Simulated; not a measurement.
# KYBeF6 (P2_1/m): the host for defect calculations, part 3 of 3

Aim: the runs on the perfect crystal KYBeF6 (P2_1/m) that a defect calculation needs first.

Plane-wave PAW DFT, PBEsol; relaxation of the host's cell and atoms; PAW set soft_1 (the session's first sound run).

So far. Step 3 (Dielectric tensors of the host): The principal values of the electronic dielectric tensor are 2.20, 2.20 and 2.26. The principal values of the static dielectric tensor are 7.47, 8.84 and 8.84.

## 6. Defect free supercell relaxed from its symmetric sites

This cell, the one that will hold the defects, is built from the relaxed host. Its coarser k-points can move the atoms a little, so it is relaxed from the symmetric sites, as the reference for the test of stability.

This step: plane-wave PAW DFT, PBEsol; relaxation of the defect-free supercell from its symmetric sites; PAW set soft_1.

Input file pristine.symmetric/input.yaml:

```yaml
crystal:
  lattice:
    - [-2.7216932221, 5.7890707191, 6.4473155707]
    - [3.6159269395, 0.0, 6.4472405506]
    - [6.3376201616, 5.7890707191, -7.50202e-05]
  atoms:
    - { symbol: K, position: [0.1928546892, 0.0113411939, 0.0571453108] }
    - { symbol: K, position: [0.6928546892, 0.5113411939, 0.5571453108] }
    - { symbol: K, position: [0.3071453108, 0.4886588061, 0.4428546892] }
    - { symbol: K, position: [0.8071453108, 0.9886588061, 0.9428546892] }
    - { symbol: "Y", position: [0.341281354, 0.4791936494, 0.908718646] }
    - { symbol: "Y", position: [0.841281354, 0.9791936494, 0.408718646] }
    - { symbol: "Y", position: [0.158718646, 0.0208063506, 0.591281354] }
    - { symbol: "Y", position: [0.658718646, 0.5208063506, 0.091281354] }
    - { symbol: Be, position: [0.009298184, 0.5276899741, 0.240701816] }
    - { symbol: Be, position: [0.509298184, 0.0276899741, 0.740701816] }
    - { symbol: Be, position: [0.490701816, 0.9723100259, 0.259298184] }
    - { symbol: Be, position: [0.990701816, 0.4723100259, 0.759298184] }
    - { symbol: F, position: [0.0503429002, 0.3547627063, 0.4153460226] }
    - { symbol: F, position: [0.5503429002, 0.8547627063, 0.9153460226] }
    - { symbol: F, position: [0.4496570998, 0.1452372937, 0.0846539774] }
    - { symbol: F, position: [0.9496570998, 0.6452372937, 0.5846539774] }
    - { symbol: F, position: [0.1653460226, 0.4295483709, 0.8003429002] }
    - { symbol: F, position: [0.6653460226, 0.9295483709, 0.3003429002] }
    - { symbol: F, position: [0.3346539774, 0.0704516291, 0.6996570998] }
    - { symbol: F, position: [0.8346539774, 0.5704516291, 0.1996570998] }
    - { symbol: F, position: [0.1422638125, 0.447798313, 0.1077361875] }
    - { symbol: F, position: [0.6422638125, 0.947798313, 0.6077361875] }
    - { symbol: F, position: [0.3577361875, 0.052201687, 0.3922638125] }
    - { symbol: F, position: [0.8577361875, 0.552201687, 0.8922638125] }
    - { symbol: F, position: [0.3911902542, 0.5736157382, 0.1069463155] }
    - { symbol: F, position: [0.8911902542, 0.0736157382, 0.6069463155] }
    - { symbol: F, position: [0.1088097458, 0.9263842618, 0.3930536845] }
    - { symbol: F, position: [0.6088097458, 0.4263842618, 0.8930536845] }
    - { symbol: F, position: [0.3569463155, 0.6782476921, 0.6411902542] }
    - { symbol: F, position: [0.8569463155, 0.1782476921, 0.1411902542] }
    - { symbol: F, position: [0.1430536845, 0.8217523079, 0.8588097458] }
    - { symbol: F, position: [0.6430536845, 0.3217523079, 0.3588097458] }
    - { symbol: F, position: [0.5006809435, 0.2399091608, 0.7493190565] }
    - { symbol: F, position: [1.0006809435, 0.7399091608, 0.2493190565] }
    - { symbol: F, position: [-0.0006809435, 0.2600908392, 0.7506809435] }
    - { symbol: F, position: [0.4993190565, 0.7600908392, 0.2506809435] }
basis:
  ecutwfc: 420
  xc_grid: 2
hamiltonian:
  xc: pbesol
  pseudopotentials: { kind: paw, paw: { folder: soft_1 }, xc_functional: pbe }
kpoints:
  mp_grid: { grid: [1, 1, 1], shift: [0.25, 0.25, 0.25] }
scf:
  occupations: { method: fermi_dirac, width: 0.01 }
  max_iter: 80
output:
  forces: true
relax:
  f_tol: 0.01
  max_steps: 60
  escape_saddle: false
checkpoint:
  write: "../pristine.symmetric.run"
  compress: false
  write_wavefunctions: false
  write_every: 100000
```

Command:

```console
$ dft run input.yaml --threads 8 --pin off --max-ram 15073MiB --backend cpu --events-out ev --progress --plain --runs-dir out
```

Numbers of over 12 decimals in the logs are rounded to 6 here.

The log of the run:

```text
[...]
Crystal: 36 atoms, lattice volume = 473.088 Å³
Basis set: ecut = 420 eV, 9279 PW (Γ), exchange–correlation on 128×100×120 points (8 copies of the dense FFT grid, shifted against one another)
Bands: 164, of which v1, the nominal top of the filled ones, is band 128 counted from 1 (127 counted from 0)
Symmetry: 4 space group operations
k-points: 1
[...]
SCF iter   1: F=—  HF=-40898.069427 eV  |F-HF|=—  |Δ(HF+E_count)|=         —  Δρ=9.82e-2  dr2=5.45e1  ethr=3.10e-3  ⟨swp⟩=6.0  Hψ=652  notcnv=0  defer=10
[...]
SCF iter  10: F=-40879.432204 eV  HF=-40879.432204 eV  |F-HF|=1.78e-7  |Δ(HF+E_count)|=   2.30e-7  Δρ=1.05e-5  dr2=5.90e-7  ethr=9.77e-10  ⟨swp⟩=2.0  Hψ=538  notcnv=0
SCF 1 converged in 10 iterations: F = -40879.432204 eV  dr2 = 5.90e-7
[...]
relax step   1: F+E_penalty+E_count = -40879.43220417 eV  Δ(F+E_penalty+E_count) = +0.000e0 eV  max|allowed force component| = 6.931e-3 eV/Å  Δτ_max = 0.0000 Å  (10 SCF iters, dr2 threshold 2.50e-6 eV, accepted)
[...]
SCF iter   3: F=-40879.432204 eV  HF=-40879.432204 eV  |F-HF|=3.84e-8  |Δ(HF+E_count)|=   1.55e-7  Δρ=3.17e-6  dr2=6.96e-8  ethr=3.91e-11  ⟨swp⟩=3.0  Hψ=424  notcnv=0
SCF 2 converged in 3 iterations: F = -40879.432204 eV  dr2 = 6.96e-8
relax step   2: F+E_penalty+E_count = -40879.43220435 eV  Δ(F+E_penalty+E_count) = -1.818e-7 eV  max|allowed force component| = 6.941e-3 eV/Å  Δτ_max = 0.0000 Å  (3 SCF iters, accepted)
SCF converged after 3 iterations
Free energy (F): -40879.432204 eV
[...]
Internal energy: -40879.432204 eV  (E = F + TS)
E sigma→0 (E₀):  -40879.432204 eV
Fermi energy:    6.054614 eV
[...]
--- Forces (eV/Å), atoms counted from 1 ---
  atom   1  K      0.00054065     0.00197916    -0.00289924
  atom   2  K      0.00054065     0.00197916    -0.00289924
  atom   3  K     -0.00054065    -0.00197916     0.00289924
  atom   4  K     -0.00054065    -0.00197916     0.00289924
  atom   5  Y     -0.00199990     0.00316928     0.00327225
  atom   6  Y     -0.00199990     0.00316928     0.00327225
  atom   7  Y      0.00199990    -0.00316928    -0.00327225
  atom   8  Y      0.00199990    -0.00316928    -0.00327225
  atom   9  Be    -0.00694070     0.00270679    -0.00393810
  atom  10  Be    -0.00694070     0.00270679    -0.00393810
  atom  11  Be     0.00694070    -0.00270679     0.00393810
  atom  12  Be     0.00694070    -0.00270679     0.00393810
  atom  13  F      0.00043015    -0.00301272     0.00392214
  atom  14  F      0.00043015    -0.00301272     0.00392214
  atom  15  F     -0.00043015     0.00301272    -0.00392214
  atom  16  F     -0.00043015     0.00301272    -0.00392214
  atom  17  F      0.00055790    -0.00363207     0.00088617
  atom  18  F      0.00055790    -0.00363207     0.00088617
  atom  19  F     -0.00055790     0.00363207    -0.00088617
  atom  20  F     -0.00055790     0.00363207    -0.00088617
  atom  21  F      0.00565959    -0.00238712     0.00097931
  atom  22  F      0.00565959    -0.00238712     0.00097931
  atom  23  F     -0.00565959     0.00238712    -0.00097931
  atom  24  F     -0.00565959     0.00238712    -0.00097931
  atom  25  F     -0.00230082    -0.00143567    -0.00173458
  atom  26  F     -0.00230082    -0.00143567    -0.00173458
  atom  27  F      0.00230082     0.00143567     0.00173458
  atom  28  F      0.00230082     0.00143567     0.00173458
  atom  29  F     -0.00053464    -0.00010432     0.00455333
  atom  30  F     -0.00053464    -0.00010432     0.00455333
  atom  31  F      0.00053464     0.00010432    -0.00455333
  atom  32  F      0.00053464     0.00010432    -0.00455333
  atom  33  F      0.00494507     0.00257148     0.00069526
  atom  34  F      0.00494507     0.00257148     0.00069526
  atom  35  F     -0.00494507    -0.00257148    -0.00069526
  atom  36  F     -0.00494507    -0.00257148    -0.00069526
  max |Σ_I F_I| component: 3.47e-18 eV/Å
--- Relaxed structure (2 steps of the walk, 2 accepted, 0 SCFs on fresh bases) ---
  F+E_penalty+E_count = -40879.43220435 eV   max|allowed force component| = 6.941e-3 eV/Å
  atoms:
    - { symbol: K, position: [0.192855, 0.011341, 0.057145] }
    - { symbol: K, position: [0.692855, 0.511341, 0.557145] }
    - { symbol: K, position: [0.307145, 0.488659, 0.442855] }
    - { symbol: K, position: [0.8071453108, 0.988659, 0.942855] }
    - { symbol: Y, position: [0.341281, 0.4791936494, 0.908719] }
    - { symbol: Y, position: [0.841281, 0.979194, 0.408719] }
    - { symbol: Y, position: [0.158719, 0.020806, 0.591281] }
    - { symbol: Y, position: [0.658719, 0.520806, 0.091281] }
    - { symbol: Be, position: [0.009298, 0.527690, 0.240701816] }
    - { symbol: Be, position: [0.509298, 0.027690, 0.740702] }
    - { symbol: Be, position: [0.490702, 0.972310, 0.259298] }
    - { symbol: Be, position: [0.990701816, 0.472310, 0.759298] }
    - { symbol: F, position: [0.050343, 0.354763, 0.4153460226] }
    - { symbol: F, position: [0.550343, 0.8547627063, 0.915346] }
    - { symbol: F, position: [0.449657, 0.1452372937, 0.084654] }
    - { symbol: F, position: [0.949657, 0.645237, 0.5846539774] }
    - { symbol: F, position: [0.165346, 0.429548, 0.8003429002] }
    - { symbol: F, position: [0.665346, 0.929548, 0.300343] }
    - { symbol: F, position: [0.334654, 0.070452, 0.699657] }
    - { symbol: F, position: [0.834654, 0.570452, 0.199657] }
    - { symbol: F, position: [0.142264, 0.447798, 0.107736] }
    - { symbol: F, position: [0.6422638125, 0.947798, 0.607736] }
    - { symbol: F, position: [0.3577361875, 0.052202, 0.392264] }
    - { symbol: F, position: [0.8577361875, 0.552202, 0.8922638125] }
    - { symbol: F, position: [0.3911902542, 0.573616, 0.106946] }
    - { symbol: F, position: [0.8911902542, 0.0736157382, 0.606946] }
    - { symbol: F, position: [0.108810, 0.9263842618, 0.3930536845] }
    - { symbol: F, position: [0.608810, 0.426384, 0.893054] }
    - { symbol: F, position: [0.356946, 0.678248, 0.641190] }
    - { symbol: F, position: [0.856946, 0.178248, 0.141190] }
    - { symbol: F, position: [0.143054, 0.821752, 0.858810] }
    - { symbol: F, position: [0.643054, 0.321752, 0.3588097458] }
    - { symbol: F, position: [0.5006809435, 0.239909, 0.749319] }
    - { symbol: F, position: [1.0006809435, 0.739909, 0.249319] }
    - { symbol: F, position: [-0.000681, 0.2600908392, 0.750681] }
    - { symbol: F, position: [0.499319, 0.7600908392, 0.250681] }
```

It took 3.7 s on 8 threads of Arm Neoverse N1, shared host; peak memory 0.81 GiB.

Hardly anything moved in the relaxation; the energy changed by under 0.2 meV an atom.

## 7. Defect free supercell relaxed from displaced atoms

This step: plane-wave PAW DFT, PBEsol; relaxation of the defect-free supercell from random displacements, a test of the host's stability; PAW set soft_1.

pristine.rattled/input.yaml, as its differences from pristine.symmetric/input.yaml of step 6:

```diff
@@ -57,6 +57,6 @@
   f_tol: 0.01
-  max_steps: 60
-  escape_saddle: false
+  max_steps: 120
+  random_displacement: { amplitude: 0.08, seed: 2183 }
 checkpoint:
-  write: "../pristine.symmetric.run"
+  write: "../pristine.rattled.run"
   compress: false
```

The log of the run:

```text
[...]
Crystal: 36 atoms, lattice volume = 473.088 Å³
Basis set: ecut = 420 eV, 9279 PW (Γ), exchange–correlation on 128×100×120 points (8 copies of the dense FFT grid, shifted against one another)
Bands: 164, of which v1, the nominal top of the filled ones, is band 128 counted from 1 (127 counted from 0)
Symmetry: 1 space group operations
k-points: 1
[...]
SCF iter   1: F=—  HF=-40896.834478 eV  |F-HF|=—  |Δ(HF+E_count)|=         —  Δρ=9.76e-2  dr2=5.38e1  ethr=3.10e-3  ⟨swp⟩=6.0  Hψ=644  notcnv=0  defer=9
[...]
SCF iter  10: F=-40878.414619 eV  HF=-40878.414618 eV  |F-HF|=6.53e-7  |Δ(HF+E_count)|=   4.54e-6  Δρ=1.22e-5  dr2=1.04e-6  ethr=9.77e-10  ⟨swp⟩=2.0  Hψ=528  notcnv=0
SCF 1 converged in 10 iterations: F = -40878.414619 eV  dr2 = 1.04e-6
[...]
relax step   1: F+E_penalty+E_count = -40878.41461879 eV  Δ(F+E_penalty+E_count) = +0.000e0 eV  max|allowed force component| = 1.731e0 eV/Å  Δτ_max = 0.0000 Å  (10 SCF iters, dr2 threshold 2.50e-6 eV, accepted)
[...]
relax step   2: F+E_penalty+E_count = -40879.19301714 eV  Δ(F+E_penalty+E_count) = -7.784e-1 eV  max|allowed force component| = 1.015e0 eV/Å  Δτ_max = 0.1948 Å  (7 SCF iters, dr2 threshold 1.00e-4 eV, accepted)
relax step   3: F+E_penalty+E_count = -40879.40914208 eV  Δ(F+E_penalty+E_count) = -2.161e-1 eV  max|allowed force component| = 1.781e-1 eV/Å  Δτ_max = 0.1277 Å  (7 SCF iters, dr2 threshold 6.44e-5 eV, accepted)
relax step   4: F+E_penalty+E_count = -40879.43195525 eV  Δ(F+E_penalty+E_count) = -2.281e-2 eV  max|allowed force component| = 2.077e-2 eV/Å  Δτ_max = 0.0511 Å  (6 SCF iters, dr2 threshold 1.98e-6 eV, accepted)
relax step   5: F+E_penalty+E_count = -40879.43216013 eV  Δ(F+E_penalty+E_count) = -2.049e-4 eV  max|allowed force component| = 1.359e-2 eV/Å  Δτ_max = 0.0273 Å  (6 SCF iters, accepted)
relax step   6: F+E_penalty+E_count = -40879.43233082 eV  Δ(F+E_penalty+E_count) = -1.707e-4 eV  max|allowed force component| = 1.332e-2 eV/Å  Δτ_max = 0.0100 Å  (6 SCF iters, accepted)
SCF iter   1: F=—  HF=-40879.432018 eV  |F-HF|=—  |Δ(HF+E_count)|=         —  Δρ=2.39e-4  dr2=1.24e-4  ethr=4.56e-7  ⟨swp⟩=2.0  Hψ=322  notcnv=0  defer=31
[...]
SCF iter   5: F=-40879.432383 eV  HF=-40879.432383 eV  |F-HF|=1.38e-8  |Δ(HF+E_count)|=   6.40e-8  Δρ=2.78e-6  dr2=2.34e-8  ethr=3.91e-11  ⟨swp⟩=2.0  Hψ=536  notcnv=0
SCF 7 converged in 5 iterations: F = -40879.432383 eV  dr2 = 2.34e-8
relax step   7: F+E_penalty+E_count = -40879.43238331 eV  Δ(F+E_penalty+E_count) = -5.249e-5 eV  max|allowed force component| = 2.202e-3 eV/Å  Δτ_max = 0.0050 Å  (5 SCF iters, accepted)
SCF converged after 5 iterations
Free energy (F): -40879.432383 eV
[...]
Internal energy: -40879.432383 eV  (E = F + TS)
E sigma→0 (E₀):  -40879.432383 eV
Fermi energy:    6.055179 eV
[...]
--- Forces (eV/Å), atoms counted from 1 ---
  atom   1  K      0.00003573     0.00024779     0.00018690
  atom   2  K      0.00011778     0.00080459     0.00026137
  atom   3  K     -0.00011859    -0.00014348    -0.00035767
  atom   4  K      0.00002312    -0.00061513    -0.00011131
  atom   5  Y     -0.00038736     0.00160704    -0.00001074
  atom   6  Y     -0.00036103     0.00220210    -0.00024821
  atom   7  Y      0.00022711    -0.00181590    -0.00000876
  atom   8  Y      0.00019783    -0.00170856     0.00026831
  atom   9  Be     0.00046018     0.00120489     0.00015027
  atom  10  Be     0.00009334     0.00104503    -0.00016548
  atom  11  Be    -0.00016842    -0.00124054    -0.00028293
  atom  12  Be    -0.00016939    -0.00067297     0.00036681
  atom  13  F      0.00010310    -0.00043196     0.00030935
  atom  14  F      0.00016398     0.00012237     0.00019117
  atom  15  F      0.00007677     0.00054440     0.00001597
  atom  16  F     -0.00017294     0.00004188    -0.00028758
  atom  17  F      0.00039686     0.00012956    -0.00009183
  atom  18  F      0.00070496     0.00041844    -0.00004823
  atom  19  F     -0.00065543    -0.00018661     0.00002057
  atom  20  F     -0.00068251    -0.00046266    -0.00015124
  atom  21  F     -0.00010893    -0.00051397    -0.00004260
  atom  22  F      0.00035601    -0.00045766    -0.00007617
  atom  23  F      0.00001146     0.00053896     0.00016639
  atom  24  F     -0.00040102     0.00025737     0.00004362
  atom  25  F     -0.00059274     0.00023798    -0.00000632
  atom  26  F     -0.00051029     0.00038478     0.00018123
  atom  27  F      0.00060877    -0.00025132    -0.00006450
  atom  28  F      0.00045342    -0.00035419    -0.00009144
  atom  29  F     -0.00031911    -0.00002173     0.00027375
  atom  30  F     -0.00038497    -0.00013572     0.00026330
  atom  31  F      0.00053004     0.00005631    -0.00032166
  atom  32  F      0.00053586    -0.00021009    -0.00029843
  atom  33  F      0.00033849     0.00031227     0.00022353
  atom  34  F     -0.00036977     0.00067333    -0.00033032
  atom  35  F     -0.00040085    -0.00048701    -0.00025444
  atom  36  F      0.00037308    -0.00111418     0.00032602
  max |Σ_I F_I| component: 5.42e-6 eV/Å
--- Relaxed structure (7 steps of the walk, 7 accepted, 0 SCFs on fresh bases) ---
  F+E_penalty+E_count = -40879.43238331 eV   max|allowed force component| = 2.202e-3 eV/Å
  atoms:
    - { symbol: K, position: [0.192490, 0.010674, 0.059341] }
    - { symbol: K, position: [0.692437, 0.510674, 0.559329] }
    - { symbol: K, position: [0.306909, 0.488483, 0.444922] }
    - { symbol: K, position: [0.806969, 0.988421, 0.944936] }
    - { symbol: Y, position: [0.340890, 0.478853, 0.910708] }
    - { symbol: Y, position: [0.840881, 0.978876, 0.410692] }
    - { symbol: Y, position: [0.158513, 0.020266, 0.593566] }
    - { symbol: Y, position: [0.658523, 0.520250, 0.093573] }
    - { symbol: Be, position: [0.009150, 0.527079, 0.243002] }
    - { symbol: Be, position: [0.509146, 0.027069, 0.742959] }
    - { symbol: Be, position: [0.490246, 0.972052, 0.261255] }
    - { symbol: Be, position: [0.990236, 0.472073, 0.761295] }
    - { symbol: F, position: [0.051465, 0.354138, 0.417498] }
    - { symbol: F, position: [0.551379, 0.854100, 0.917450] }
    - { symbol: F, position: [0.447874, 0.144954, 0.086748] }
    - { symbol: F, position: [0.947981, 0.645016, 0.586797] }
    - { symbol: F, position: [0.164969, 0.430401, 0.801091] }
    - { symbol: F, position: [0.664957, 0.930534, 0.300952] }
    - { symbol: F, position: [0.334403, 0.068804, 0.703148] }
    - { symbol: F, position: [0.834429, 0.568696, 0.203248] }
    - { symbol: F, position: [0.141350, 0.448214, 0.109274] }
    - { symbol: F, position: [0.641352, 0.948131, 0.609242] }
    - { symbol: F, position: [0.358048, 0.050913, 0.394990] }
    - { symbol: F, position: [0.858032, 0.551012, 0.895011] }
    - { symbol: F, position: [0.390739, 0.573646, 0.108701] }
    - { symbol: F, position: [0.890726, 0.073686, 0.608677] }
    - { symbol: F, position: [0.108672, 0.925454, 0.395585] }
    - { symbol: F, position: [0.608684, 0.425388, 0.895620] }
    - { symbol: F, position: [0.357138, 0.677936, 0.643476] }
    - { symbol: F, position: [0.857170, 0.177964, 0.143470] }
    - { symbol: F, position: [0.142285, 0.821189, 0.860800] }
    - { symbol: F, position: [0.642267, 0.321166, 0.360806] }
    - { symbol: F, position: [0.500272, 0.239529, 0.751522] }
    - { symbol: F, position: [1.000212, 0.739595, 0.251538] }
    - { symbol: F, position: [-0.000866, 0.259590, 0.752755] }
    - { symbol: F, position: [0.499224, 0.759494, 0.252763] }
```

The job ended after 20 s (8 threads; peak memory 0.8 GiB; 2.2 min of CPU time).

Step by step:

```csv
step,energy less that of the first step (eV),largest force component (eV/Å)
1,0.0000,1.7309
2,-0.7784,1.0152
3,-0.9945,0.1781
4,-1.0173,0.0208
5,-1.0175,0.0136
6,-1.0177,0.0133
7,-1.0178,0.0022
```

The atoms that moved most (Å, from the sites as typed, ahead of the random displacement, the mean shift of all atoms taken out):

```csv
atom,dx,dy,dz,length
F18,-0.004,-0.009,0.009,0.013
F15,0.004,-0.009,-0.009,0.013
F20,0.004,0.009,-0.008,0.013
F13,-0.004,0.008,0.008,0.012
F17,-0.004,-0.008,0.008,0.012
F16,0.005,-0.008,-0.007,0.012
F19,0.004,0.008,-0.007,0.012
F14,-0.005,0.008,0.007,0.011
```

The relaxed structure:

```
K Y Be F
1.0
    -2.72169    5.78907    6.44732
     3.61593    0.00000    6.44724
     6.33762    5.78907   -0.00008
K Y Be F
4 4 4 24
Direct
  0.19249 0.01067 0.05934
  0.69244 0.51067 0.55933
  0.30691 0.48848 0.44492
  0.80697 0.98842 0.94494
  0.34089 0.47885 0.91071
  0.84088 0.97888 0.41069
  0.15851 0.02027 0.59357
  0.65852 0.52025 0.09357
  0.00915 0.52708 0.24300
  0.50915 0.02707 0.74296
  0.49025 0.97205 0.26126
  0.99024 0.47207 0.76130
  0.05147 0.35414 0.41750
  0.55138 0.85410 0.91745
  0.44787 0.14495 0.08675
  0.94798 0.64502 0.58680
  0.16497 0.43040 0.80109
  0.66496 0.93053 0.30095
  0.33440 0.06880 0.70315
  0.83443 0.56870 0.20325
  0.14135 0.44821 0.10927
  0.64135 0.94813 0.60924
  0.35805 0.05091 0.39499
  0.85803 0.55101 0.89501
  0.39074 0.57365 0.10870
  0.89073 0.07369 0.60868
  0.10867 0.92545 0.39559
  0.60868 0.42539 0.89562
  0.35714 0.67794 0.64348
  0.85717 0.17796 0.14347
  0.14229 0.82119 0.86080
  0.64227 0.32117 0.36081
  0.50027 0.23953 0.75152
  0.00021 0.73960 0.25154
  0.99913 0.25959 0.75275
  0.49922 0.75949 0.25276
```

The relaxation ends 28 meV an atom lower than the displaced start, with a largest force component of 0.0022 eV/Å.

## 8. Summary of results

| Quantity | Value |
| --- | --- |
| primitive cell vectors, lengths | 6.338, 5.789, 6.998 Å |
| electronic dielectric constant | principal values (2.20, 2.20, 2.26) |
| static dielectric constant | principal values (7.47, 8.84, 8.84) |
| gap on the k-mesh of the response run (PBEsol) | 7.48 eV |
| supercell relaxed in its symmetry less the displaced and relaxed one | 0.000 eV |
| energy an atom at one point at (¼, ¼, ¼) less that on the dense mesh | 0.001 eV |

Step 7: The energy fell by 1.018 eV from the randomly displaced start; against the sites as typed, F18 ends farthest off, by 0.01 Å, once the mean shift is taken out. The displaced cell ends within 0.01 eV of the symmetric one relaxed in its symmetry, so no lower structure shows in this supercell. The k-mesh can miss the band edges, so this gap is an upper bound at this level. All at zero temperature.

[Logs are printed without paths, hosts, clocks, repeated set-up lines and the standing remarks that a program may print on its own settings, such as how far it seeks lower states.]

[Hosts, paths, dates, database ids (printed as entryN), source tags and the programs' standing remarks are cut or masked in the printed files.]

[Runs of the host that timed out are not shown.]

[For some hosts the program warned that the k-mesh of the response run may be too coarse for force constants and the static dielectric constant; such warnings are not always shown.]
